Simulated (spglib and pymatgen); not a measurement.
# CsLuS2 in R-3m

Space group R-3m, hexagonal axes (No. 166); a = b = 3.9880 Å, c = 24.1354 Å, α = β = 90.00°, γ = 120.00°

```
atom  site  symmetry       x       y       z
----  ----  --------  ------  ------  ------
Cs      3a       -3m  0.0000  0.0000  0.0000
Lu      3b       -3m  0.0000  0.0000  0.5000
S       6c        3m  0.0000  0.0000  0.2259
```

In the conventional cell, repeated periodically, the S atom at (0.0000, 0.0000, 0.2259) of the first cell is replaced by Sc; no atom relaxes.

Give the symmetry of the changed crystal and its independent sites.

Trigonal, point group 3m (order 6, from 12), Pearson symbol hP12. Geometry alone; nothing is said of energy. Sites in one of the equivalent settings:

Space group P3m1 (No. 156); a = b = 3.9880 Å, c = 24.1354 Å, α = β = 90.00°, γ = 120.00°

```tsv
atom	site	symmetry	x	y	z
Cs	1a	3m.	0.0000	0.0000	0.0000
Lu	1c	3m.	0.6667	0.3333	0.8333
S	1a	3m.	0.0000	0.0000	0.7741
S	1b	3m.	0.3333	0.6667	0.8926
Cs	1c	3m.	0.6667	0.3333	0.3333
Lu	1b	3m.	0.3333	0.6667	0.1667
S	1c	3m.	0.6667	0.3333	0.1074
Sc	1a	3m.	0.0000	0.0000	0.2259
Cs	1b	3m.	0.3333	0.6667	0.6667
Lu	1a	3m.	0.0000	0.0000	0.5000
S	1b	3m.	0.3333	0.6667	0.4408
S	1c	3m.	0.6667	0.3333	0.5592
```

Structure: Materials Project mp-561619, relaxed with DFT. Worked out with spglib and pymatgen to 0.01 Å.
